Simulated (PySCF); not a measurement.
Gas-phase reaction: 2 GeH₂ + 3 Cl → GeH₃ + GeHCl₃

Energies from PySCF, thermal terms from the rigid-rotor harmonic-oscillator model, ideal gas at 1 bar. † marks an energy on the PBE0/def2-TZVP geometry and frequencies; other levels use their own. 6-31G* has spherical d functions here. Open shells (unrestricted): Cl (multiplicity 2, electronic degeneracy 6), GeH₃ (multiplicity 2); the rest are closed-shell singlets. Spin-orbit splitting is ignored; it lowers the true energy and changes the entropy of Cl. B3LYP is the form with VWN-RPA correlation. Ge: all electrons, no relativistic terms. GeH₂, GeH₃: computed as isolated molecules; such fragments, hydroxides, amides, oligomers or adducts are transient or little studied in the gas. The harmonic model lacks anharmonicity and excited electronic states, which grow with temperature; levels with a mode under 35 cm⁻¹ are left out.

```csv
level,"ΔE electronic, kJ","ΔH°(298 K), kJ","ΔS°(298 K), J/K","ΔG°(1000 K), kJ"
B3LYP/def2-TZVP†,-965,-948,-386,-561
BLYP/def2-TZVP†,-939,-922,-386,-535
HF/6-31G*,-770,-751,-389,-361
HF/def2-TZVP†,-820,-802,-386,-416
M06-2X/def2-TZVP†,-1070,-1053,-386,-666
PBE/def2-SVP,-1050,-1033,-384,-649
PBE0/def2-SVP†,-1043,-1025,-386,-639
r2SCAN/def2-TZVP†,-1084,-1067,-386,-680
ωB97M-V/def2-TZVP†,-1038,-1020,-386,-634
ωB97X-V/def2-TZVP†,-1048,-1031,-386,-644
```
ΔH° is lowest at r2SCAN/def2-TZVP† and highest at HF/6-31G*. No reference value is set beside these.
